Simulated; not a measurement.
## 1T-GeClBr monolayer in a perpendicular field

Wanted: the out-of-plane response of the 1T-GeClBr monolayer. A positive field points along +c.

Method: plane-wave DFT, PBE-D3(BJ), built-in PAW.

Most raw output is cut from this account.

## 1. The structure

The cell holds 3 atoms: 1 Br, 1 Ge and 1 Cl. Its edges and angles: a = 3.164 Å, b = 3.164 Å, c = 36.384 Å, α = 90.0°, β = 90.0°, γ = 120.0°. Vacuum lies along c.

## 2. Relaxing the slab

The starting cell is a guess, so the in-plane lattice and the atoms are relaxed first, with the slab cut off from its images along the normal.

Contents of input.yaml:

```yaml
crystal:
  lattice:
    - [3.16364, 0.0, 0.0]
    - [-1.58182, 2.7397926084, 0.0]
    - [0.0, 0.0, 36.3844938969]
  atoms:
    - { symbol: Br, position: [0.6666666667, 0.3333333333, 0.4631093687] }
    - { symbol: Ge, position: [0.0, 0.0, 0.5041833057] }
    - { symbol: Cl, position: [0.3333333333, 0.6666666667, 0.5368906313] }
  periodic: [true, true, false]
kpoints:
  mp_grid: { grid: [12, 12, 1] }
hamiltonian:
  xc: pbe
  dispersion: d3bj
scf:
  occupations: { method: fermi_dirac, width: 0.05 }
  convergence: { dr2_threshold: 1.0e-09 }
relax:
  f_tol: 0.004
  max_steps: 90
  cell: {}
output:
  write_potential: true
  write_density: true
  volumetric_format: npy
```

The run is started by

```
$ dft run input.yaml --threads 2 --pin off --max-ram 3072MiB --backend cpu --events-out ev --progress --plain --runs-dir out
```

Run time: 30 s. Hardware: 2 threads of AMD EPYC 9R45, shared host; peak memory 0.73 GiB; 58 s of CPU time.

The steps of the relaxation:

```csv
step,energy less that of the first step (eV),largest force component (eV/Å),volume (Å³)
1,0.0000,6.9857,315.37
2,-2.7371,4.3400,330.39
3,-4.1505,1.3822,346.22
4,-4.7760,0.4287,379.50
5,-5.0664,0.1058,413.98
6,-5.1688,0.0484,449.95
7,-5.1696,0.0259,453.27
8,-5.1696,0.0021,453.12
9*,-5.2527,0.0036,453.12
10,-5.2826,0.0157,469.52
11,-5.2947,0.0281,488.12
12,-5.2947,0.0296,490.53
13,-5.2948,0.0006,490.33
14*,-5.2953,0.0007,490.33
```

Relaxation steps marked * repeat the geometry before them on a plane-wave basis chosen anew for their cell, so energy and pressure can jump there.

Forces are held to the 6 operations that the run works with; a distortion that breaks them can't arise in this run.

```csv
cell as run,before,after,change
a (Å),3.164,3.945,+24.7 %
b (Å),3.164,3.945,+24.7 %
```

The atoms that moved most (Å, along periodic axes as changes of fractional coordinates times the final cell, across vacuum about the mean position):

```csv
atom,dx,dy,dz,length
Cl3,0.000,0.000,0.228,0.228
Br1,0.000,0.000,-0.198,0.198
Ge2,0.000,0.000,-0.030,0.030
```

The relaxed structure:

```cif
data_structure
_symmetry_space_group_name_H-M 'P 1'
_symmetry_Int_Tables_number 1
_cell_length_a 3.9448
_cell_length_b 3.9448
_cell_length_c 36.3845
_cell_angle_alpha 90.000
_cell_angle_beta 90.000
_cell_angle_gamma 120.000
_cell_volume 490.33
loop_
_atom_site_label
_atom_site_type_symbol
_atom_site_fract_x
_atom_site_fract_y
_atom_site_fract_z
_atom_site_occupancy
Br1 Br 0.66667 0.33333 0.45768 1
Ge2 Ge 0.00000 0.00000 0.50336 1
Cl3 Cl 0.33333 0.66667 0.54314 1
```

This step gave:

```
gap on the k-mesh : 2.586 eV
```

The lattice constant a goes from 3.164 to 3.945 Å.

## 3. Atoms held, field 0

A sawtooth potential applies the field, turning back in the middle of the vacuum. With the dipole correction the typed value is the field outside the slab. The induced dipole is small, so the SCF threshold is tight.

The cell differs from the one that the last finished run ended in (c 36.384 → 21.110 Å).

Contents of input.yaml:

```yaml
crystal:
  lattice:
    - [3.9447771765, 0.0, 0.0]
    - [-1.9723885882, 3.4162772471, 0.0]
    - [0.0, 0.0, 21.1096926626]
  atoms:
    - { symbol: Br, position: [0.6666666667, 0.3333333333, 0.4263444354] }
    - { symbol: Ge, position: [0.0, 0.0, 0.5050921333] }
    - { symbol: Cl, position: [0.3333333333, 0.6666666667, 0.5736555646] }
kpoints:
  mp_grid: { grid: [18, 18, 1] }
  band_path:
    path: [[0, 0, 0], [0.5, 0, 0], [0.33333333, 0.33333333, 0], [0, 0, 0]]
    npoints: 16
hamiltonian:
  xc: pbe
  dispersion: d3bj
scf:
  occupations: { method: fermi_dirac, width: 0.02585 }
  convergence: { dr2_threshold: 1.0e-10 }
efield:
  axis: 3
  dipole_correction: true
  ramp_position: 0.97
  ramp_width: 0.06
  amplitude: 0
output:
  dos: { projected: true, e_range: [-6, 5] }
  write_potential: true
  write_density: true
  volumetric_format: npy
  elf: true
```

Run time: 4.4 s. Hardware: 2 threads; peak memory 0.62 GiB; 8.7 s of CPU time.

This step gave:

```yaml
dipole_along_the_normal: -0.02185 e·Å
gap_along_the_path: 2.576 eV
smallest_direct_gap_along_the_path: 3.091 eV
step_between_the_vacuum_levels: 0.2933 eV
ionisation_energy_upper_face: 6.900 eV
electron_affinity_upper_face: 4.324 eV
ionisation_energy_lower_face: 6.606 eV
gap_the_smaller_of_path_and_mesh: 2.576 eV
```

Running mean over a fixed 2.8 Å (it still follows the layers) of the planar mean; the ramp of the sawtooth is left out. Table of electron's electrostatic potential energy less the Fermi level by z:

```csv
z (Å),electron's electrostatic potential energy less the Fermi level (eV)
2.93,5.28
3.37,5.28
3.81,5.28
4.10,5.28
4.54,5.28
4.98,5.28
5.42,5.27
5.86,5.26
6.16,5.23
6.60,5.09
7.04,4.50
7.48,2.85
7.92,0.766
8.36,-0.769
8.65,-1.54
9.09,-2.99
9.53,-4.50
9.97,-5.04
10.41,-4.50
10.70,-4.15
11.14,-3.97
11.58,-3.35
12.02,-1.82
12.46,-0.126
12.75,0.830
13.19,2.24
13.63,3.83
14.07,5.03
14.51,5.45
14.95,5.54
15.25,5.56
15.69,5.57
16.13,5.57
16.57,5.57
17.00,5.57
17.30,5.57
17.74,5.57
18.18,5.57
```

The density of states has structure finer than the step of the table below, so its rows give means over 0.2 eV, whole bins alone (the curve runs from -6 to 3.24 eV). Peaks (eV: height): -4.95: 7.95, -4.76: 7.49, -3.90: 11.2, -3.05: 12.7, -2.94: 18.8, -1.40: 12.9, 3.07: 9.67.

Table of density of states by energy, zero at the Fermi level of the run, which the smearing sets inside the gap; means over each step:

```csv
energy (eV),density of states (states/eV a cell)
-5.6,0
-5.4,0.0201
-5.2,2.08
-5.0,3.46
-4.8,2.57
-4.6,2.17
-4.4,2.42
-4.2,3.09
-4.0,5.02
-3.8,4.11
-3.6,2.40
-3.4,1.92
-3.2,2.78
-3.0,10.6
-2.8,6.22
-2.6,2.78
-2.4,0.867
-2.2,0
-2.0,0.213
-1.8,1.52
-1.6,2.65
-1.4,5.63
-1.2,0
-1.0,0
-0.8,0
-0.6,0
-0.4,0
-0.2,0
0.0,0
0.2,0
0.4,0
0.6,0
0.8,0
1.0,0
1.2,0.0214
1.4,0.225
1.6,0.303
1.8,0.531
2.0,1.37
2.2,2.57
2.4,2.55
2.6,2.90
2.8,3.28
3.0,5.16
```

Projected DOS per atom over height of the atomic layer and energy from the Fermi level. Layers: Br Ge Cl from below.

Values in states/eV, 22 rows by 3 columns, each cell a mean:
```
0.69 3.54 0.63
0.38 2.22 0.32
0.31 1.64 0.24
0.08 0.47 0.05
0.02 0.13 0.01
0.00 0.00 0.00
0.00 0.00 0.00
0.00 0.00 0.00
0.00 0.00 0.00
0.00 0.00 0.00
0.33 0.20 0.27
1.42 0.88 1.17
0.17 0.12 0.15
0.99 0.05 0.14
4.41 0.12 2.59
1.13 0.16 1.50
0.88 0.48 1.84
1.03 0.79 2.03
0.61 0.55 1.11
0.77 0.72 1.06
0.20 0.19 0.23
0.00 0.00 0.00
```
Columns: height of the atomic layer (Å) from 9 to 12.1 (not evenly spaced); rows upwards: energy from the Fermi level (eV) from -5.96 to 3.22.

Electronic bands along the path, in eV, zero at the Fermi level of the run, which the smearing sets inside the gap:

```csv
point,band 11,band 12,band 13,band 14,band 15,band 16,band 17,band 18
Γ,-3.06,-2.42,-2.42,-1.85,1.25,2.53,2.53,4.83
halfway,-3.61,-2.96,-2.58,-1.43,1.98,3.00,3.02,5.52
M,-3.90,-2.94,-2.75,-1.96,2.19,3.27,3.48,5.38
halfway,-4.05,-3.02,-2.91,-1.57,2.71,3.09,3.51,6.00
K,-4.44,-3.07,-2.94,-1.38,2.96,3.15,3.60,7.25
halfway,-3.45,-3.03,-2.75,-1.34,2.46,2.68,3.21,5.81
Γ,-3.06,-2.42,-2.42,-1.85,1.25,2.53,2.53,4.83
```

Valence density in the ca plane at fractional y = 0.000, with atoms of Ge within 0.2 Å of it. It is the smooth field of the valence electrons, not physical close to the nuclei.

Ten steps, logarithmic in the rise over the least value, from '0' (0 e/Å³) to '9' (39 e/Å³), each cell a mean:
```
00000000000000000137862000000000000000000000
00000000000000000012321000000000000000000000
00000000000000000001110000000000000000000000
00000000000000011000000000000000000000000000
00000000000000111000000110000000000000000000
00000000000000011000000110000000000000000000
00000000000000000000000000000000000000000000
00000000000000000011110000000000000000000000
00000000000000000024541000000000000000000000
00000000000000000138972000000000000000000000
```
Columns run along c (16.0 Å, from fractional 0.16 to 0.92 of the cell), rows up along a (3.9 Å). Atoms in or near the plane, at fractional coordinates: Ge at (0.51, 0.00).

Electrostatic potential energy in the ca plane at fractional y = 0.000, with atoms of Ge within 0.2 Å of it. With pseudopotentials it is smooth inside the atoms' cores, unlike the true potential.

Ten even steps from '0' (-26 eV) to '9' (3 eV), each cell a mean:
```
99999999999999998500001689999999999999999999
99999999999999998730015789999999999999999999
99999999999999998876567899999999999999999999
99999999999999888888888889999999999999999999
99999999999999877889998888999999999999999999
99999999999999888888888889999999999999999999
99999999999999988887778899999999999999999999
99999999999999998863246899999999999999999999
99999999999999998610003789999999999999999999
99999999999999998500001689999999999999999999
```
Columns run along c (16.0 Å, from fractional 0.16 to 0.92 of the cell; values clipped at the 3rd and 97th percentile), rows up along a (3.9 Å). Atoms in or near the plane, at fractional coordinates: Ge at (0.51, 0.00).

ELF in the ca plane at fractional y = 0.000, with atoms of Ge within 0.2 Å of it. It is the smooth field of the valence electrons, not physical close to the nuclei.

Ten even steps from '0' (0.00) to '9' (0.80), each cell a mean:
```
00000000000000000000135201452000000000000000
00000000000000000011124544531100000000000000
00000000000000001356543444323432100000000000
00000000000000014689874211257875310000000000
00000000000000125799996201479986410000000000
00000000000000024799985201378986310000000000
00000000000000013578753232235654200000000000
00000000000000000233323455432211000000000000
00000000000000000000135423542000000000000000
00000000000000000000135201353000000000000000
```
Columns run along c (16.0 Å, from fractional 0.09 to 0.84 of the cell), rows up along a (3.9 Å). Atoms in or near the plane, at fractional coordinates: Ge at (0.51, 0.00).

The gap is 2.58 eV, with the valence edge 6.90 eV and the conduction edge 4.32 eV under the upper vacuum level.

## 4. Atoms held, field 0.1 V/Å

input.yaml: that of step 3 with these lines changed.

```diff
@@ -25,5 +25,4 @@
   ramp_width: 0.06
-  amplitude: 0
+  amplitude: 0.1
 output:
-  dos: { projected: true, e_range: [-6, 5] }
   write_potential: true
@@ -31,2 +30 @@
   volumetric_format: npy
-  elf: true
```

The job ended after 4.8 s (2 threads; peak memory 0.6 GiB; 9.3 s of CPU time).

The dipole is 0.0122 e·Å, 0.0341 e·Å from its value without field, and the gap 2.576 eV.

## 5. Single point, field -0.1 V/Å

input.yaml: that of step 4 with these lines changed.

```diff
@@ -25,3 +25,3 @@
   ramp_width: 0.06
-  amplitude: 0.1
+  amplitude: -0.1
 output:
```

Run time: 4.8 s. Hardware: 2 threads; peak memory 0.59 GiB.

The dipole is -0.0559 e·Å, -0.0341 e·Å from its value without field, and the gap 2.575 eV.

## 6. Response, atoms held

This step: plane-wave DFT, PBE-D3(BJ), built-in PAW; response to a field along the normal, atoms held.

The dipoles give the slope, and the difference of two potentials shows where the field is screened.

This step gave:

| Property | Result |
| --- | --- |
| equivalent conductor thickness p/(ε₀AE) | 4.576 Å |
| distance between the outer atoms | 3.110 Å |

Table of dipole of the cell by applied field:

```csv
applied field (V/Å),dipole of the cell (e·Å)
-0.1000,-0.0559
0.0000,-0.0218
0.1000,0.0122
```

Local field over the applied field, running mean. From the potentials at -0.1 and 0.1 V/Å; running mean over 2.5 Å. Table of local field over applied field by z:

```csv
z (Å),local field over applied field
4.10,1.000
4.40,1.000
4.84,0.999
5.13,0.997
5.57,0.991
5.86,0.983
6.16,0.968
6.60,0.923
6.89,0.869
7.18,0.795
7.62,0.658
7.92,0.558
8.36,0.405
8.65,0.310
8.94,0.228
9.38,0.143
9.68,0.112
9.97,0.0954
10.41,0.0879
10.70,0.0940
11.14,0.120
11.43,0.150
11.73,0.195
12.17,0.297
12.46,0.385
12.75,0.482
13.19,0.629
13.49,0.723
13.93,0.844
14.22,0.905
14.51,0.947
14.95,0.980
15.25,0.990
15.54,0.995
15.98,0.998
16.27,0.999
16.71,1.000
17.00,1.000
```

Electrons, planar mean, per unit field. Induced electron density against z:

```csv
z (Å),induced electron density (e/Å³ per V/Å)
4.10,8.5e-7
4.54,2.6e-6
4.98,8.0e-6
5.42,2.4e-5
5.86,7.0e-5
6.30,1.9e-4
6.74,5.1e-4
7.18,0.00122
7.62,0.00252
8.06,0.00353
8.50,0.00224
8.94,0.00105
9.38,4.8e-4
9.82,-2.6e-4
10.26,-3.8e-4
10.85,3.4e-4
11.29,-2.6e-5
11.73,-8.0e-4
12.17,-0.00147
12.61,-0.00255
13.05,-0.00325
13.49,-0.00198
13.93,-8.7e-4
14.37,-3.4e-4
14.81,-1.2e-4
15.25,-4.0e-5
15.69,-1.3e-5
16.13,-4.1e-6
16.57,-1.2e-6
17.00,-3.9e-7
```

The smaller of the gaps on the path and on the k-mesh, counted as 0 under 0.03 eV. The gap stays at 2.58 eV for applied field from -0.1 to 0.1 V/Å.

By hand: between -0.1 and 0.1 V/Å the dipole changes by 0.06816 e·Å, a slope of 0.3408 e·Å²/V. A perfect conductor of thickness t has p = ε₀AEt, so t = 180.95 × 0.3408 / 13.476 = 4.58 Å (e/ε₀ = 180.95 V·Å, A in Å²).

The induced dipole is that of a conductor 4.58 Å thick.

## 7. Summary of results

* gap without field: 2.58 eV
* ionisation energy, upper face: 6.90 eV
* electron affinity, upper face: 4.32 eV
* step between the vacuum levels: 0.293 eV
* equivalent conductor thickness, atoms held: 4.58 Å

The induced dipole equals that of a perfect conductor 4.58 Å thick, while the outer atoms lie 3.11 Å apart; an out-of-plane ε follows only once a thickness t is chosen, by 1 − 1/ε = 4.58 Å / t. The two faces differ: the vacuum level above lies 0.29 eV higher than the one below. The gap stays within 0.01 eV of 2.58 eV over the fields run, up to 0.1 V/Å in size. Semilocal functionals give gaps that are too small, and excitons are not included. Spin-orbit coupling is left out.

[Logs are printed without paths, hosts, clocks, repeated set-up lines and the standing remarks that a program may print on its own settings, such as how far it seeks lower states.]

[Hosts, paths, dates, database ids (printed as entryN), source tags and the programs' standing remarks are cut or masked in the printed files.]

[Maps of the electrostatic potential energy from the program leave out the sawtooth potential of an applied field or a dipole correction, so their vacuum need not be flat; planar profiles and work functions include it.]

[The density of states shown here was stored with 400 of the rows of the run's finer table, so its peaks can read low, often by over a quarter, or be missed, and its means over a window can be off by a tenth or more.]
